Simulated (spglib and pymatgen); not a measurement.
```yaml
crystal:
  lattice:
    - [7.50108, 0.00000, 0.00000]
    - [-3.75054, 6.49613, 0.00000]
    - [0.00000, 0.00000, 4.01835]
  atoms:
    - { symbol: Sm, position: [0.41022, 0.41022, 0.50000] }
    - { symbol: Sm, position: [0.00000, 0.58978, 0.50000] }
    - { symbol: Sm, position: [0.58978, 0.00000, 0.50000] }
    - { symbol: Sn, position: [0.74556, 0.74556, 0.00000] }
    - { symbol: Sn, position: [0.00000, 0.25444, 0.00000] }
    - { symbol: Sn, position: [0.25444, 0.00000, 0.00000] }
    - { symbol: Rh, position: [0.66667, 0.33333, 0.00000] }
    - { symbol: Rh, position: [0.33333, 0.66667, 0.00000] }
    - { symbol: Rh, position: [0.00000, 0.00000, 0.50000] }
```

Question: Give it as an XYZ file.

Answer: 
```xyz
9
Lattice="7.5011 0.0000 0.0000 -3.7505 6.4961 0.0000 0.0000 0.0000 4.0183" Properties=species:S:1:pos:R:3 pbc="T T T"
Sm     1.5385     2.6648     2.0092
Sm    -2.2120     3.8313     2.0092
Sm     4.4240     0.0000     2.0092
Sn     2.7963     4.8433     0.0000
Sn    -0.9543     1.6529     0.0000
Sn     1.9086     0.0000     0.0000
Rh     3.7505     2.1654     0.0000
Rh     0.0000     4.3308     0.0000
Rh     0.0000     0.0000     2.0092
```

Coordinates from mp-1080129 of the Materials Project (computed, not measured). Analysis: spglib and pymatgen, 0.01 Å.
